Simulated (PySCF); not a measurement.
A structure optimised at PBE-D3(BJ)/def2-TZVP, used in a PySCF frequency run:

```
Ge
H 1 1.5464
H 1 1.5464 2 108.90
H 1 1.5522 2 108.57 3 -118.04
Ge 1 2.4345 2 109.41 4 -122.41
H 5 1.5565 1 112.99 2 -177.75
H 5 1.5565 6 108.55 1 126.15
```
Charge 0, spin multiplicity 2.

Problem. Write its SMILES, formula and point group.

Solution. [GeH2][GeH3], Ge2H5, Cs

Problem. What are its rotational constants (standard atomic weights)?

Solution. 48.226, 2.1476, 2.1265 GHz
